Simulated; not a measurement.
## Ni/C/Ni: conductance against the thickness of the layer

How fast does the current through Ni/C/Ni fall with each added layer? Both electrodes are Ni fcc(111); the barrier is C diamond(111) (whole bilayers). In the first transport cell, after relaxation, the nearest pair of electrode and barrier is Ni–C at 1.96 Å, along the normal, at the lower face and Ni–C at 1.96 Å, along the normal, at the upper one. All share a net of side 2.524 Å, which strains the lower electrode by +1.4 % and the barrier by +0.0 %, against typed lattice constants near PBE's. The first steps treat the bulk electrodes alone.

Calculated with an electronic-structure code; PBE DFT, plane waves, PAW files, in the first sound run; inputs show where later runs differ.

## 1. The starting structure

The structure is trigonal, space group R-3m (No. 166). Conventional cell: a = 2.524 Å, b = 2.524 Å, c = 6.037 Å, α = 90.00°, β = 90.00°, γ = 120.00°. Nearest to Ni lie 12 Ni at 2.48 to 2.52 Å.

## 2. Layer spacing of the electrode

The electrode is held to the junction's net and relaxed along the normal; its spacing is used for the ideal lead layers.

input.yaml reads:

```yaml
crystal:
  lattice:
    - [2.524, 0.0, 0.0]
    - [-1.262, 2.1858481192, 0.0]
    - [0.0, 0.0, 6.0368335549]
  atoms:
    - { symbol: Ni, position: [0.0, 0.0, 0.0], spin: 0.7 }
    - { symbol: Ni, position: [0.3333333333, 0.6666666667, 0.3333333333], spin: 0.7 }
    - { symbol: Ni, position: [0.6666666667, 0.3333333333, 0.6666666667], spin: 0.7 }
magnetization:
  spin_polarized: true
kpoints:
  mp_grid: { grid: [18, 18, 5] }
scf:
  occupations: { method: fermi_dirac, width: 0.1 }
  max_iter: 150
hamiltonian:
  xc: pbe
relax:
  f_tol: 0.01
  max_steps: 40
  cell: { fix: [a, b, angles] }
```

On the command line:

```bash
> dft run input.yaml --threads 4 --pin off --max-ram 12288MiB --backend cpu --events-out ev --progress --plain --runs-dir out
```

The runs that follow: relaxing the interfaces; T(E) of the junction; conductance, atomic planes in the barrier 4, gap between the electrodes 6.47 Å; antiparallel alignment, atomic planes in the barrier 4, gap between the electrodes 6.47 Å; conductance, 28 atoms; antiparallel alignment, 28 atoms, alignment antiparallel; conductance, atomic planes in the barrier 10, gap between the electrodes 12.66 Å; antiparallel alignment, atomic planes in the barrier 10, gap between the electrodes 12.66 Å; conductance on a fine mesh, atomic planes in the barrier 12, gap between the electrodes 14.73 Å; conductance with antiparallel moments, atomic planes in the barrier 12, gap between the electrodes 14.73 Å; conductance, atomic planes in the barrier 16, gap between the electrodes 18.85 Å; the series together; conductance with antiparallel moments, atomic planes in the barrier 16, gap between the electrodes 18.85 Å; fit against thickness; magnetoresistance; A check of the settings. Settings of the main run: atomic planes in the barrier 8, cutoff 420 eV, 12×12×1 k-mesh, Fermi-Dirac occupations, smearing width 0.1 eV, collinear spin, left electrode Ni fcc(111), right electrode Ni fcc(111), barrier C diamond(111), barrier faces whole bilayers, net side 2.524 Å, left strain 0.0141, right strain 0.0141, barrier strain -0.0001, gap between the electrodes 10.6 Å, lead length (18.16, 18.16) Å, alignment parallel, PAW set soft 2, starting moments on Ni, summing to 14 μB.

Q: Predict the decay constant β.

A fit of ln G against d gives β = 0.23 Å⁻¹, and step by step the slopes are 0.30, 0.25, 0.20 and 0.18 Å⁻¹. They differ by more than a fifth, so the fit is an average; how much of this is a real bend and how much error of the runs wasn't traced. A transmission of 0.21 across 11 Å is too high for tunnelling deep in a gap, so the spacer works as a low barrier at best. The magnetoresistance at the largest thickness is 9.1 %.

```
1/G at 6.47 Å gap                   : 0.00207 Ω um²
1/G at 18.9 Å gap                   : 0.0379 Ω um²
decay constant β                    : 0.23 Å⁻¹
magnetoresistance, thickest barrier : 9.1 %
```

The two alignments conduct about equally. The error estimates of that pair are larger than the difference, so even its sign isn't secured. The program's largest error estimate on these conductances is 19 %, from the mesh across the current. No spin-orbit coupling, phonons, disorder or image charges enter; the interfaces are ordered, one cell wide and lattice-matched by strain. Semilocal gaps are too small, which can bring a band edge of the barrier nearer to the Fermi level than it is.

Wall times in the study that this comes from, which may hold more runs than are used here (PBE, spin-polarised, cutoff 420 eV), all on 4 threads of Arm Neoverse V2, shared host:

| run | formula | atoms | k-mesh | runs | wall time |
| --- | --- | --- | --- | --- | --- |
| cell relaxation | Ni | 3 | 18×18×5 | 1 | 17 s |
| relaxation of atoms | NiC | 16 | 12×12×1 | 1 | 2.2 min |
| SCF, transmission and DOS | Ni5C2 | 28 | 12×12×1 | 1 | 3.9 min |
| SCF and transmission | Ni5C | 24 | 12×12×1 | 2 | 6.6 to 7 min each |
| SCF and transmission | Ni5C2 | 28 | 12×12×1 | 2 | 4.9 to 7.6 min each |
| SCF and transmission | Ni2C | 30 | 12×12×1 | 2 | 5.3 to 8.2 min each |
| SCF and transmission | Ni5C3 | 32 | 12×12×1 | 2 | 5.5 to 8.5 min each |
| SCF and transmission | Ni5C4 | 36 | 12×12×1 | 2 | 6.6 to 9.1 min each |

[Logs are printed without paths, hosts, clocks, repeated set-up lines and the standing remarks that a program may print on its own settings, such as how far it seeks lower states.]

[Hosts, paths, dates, database ids (printed as entryN), source tags and the programs' standing remarks are cut or masked in the printed files.]
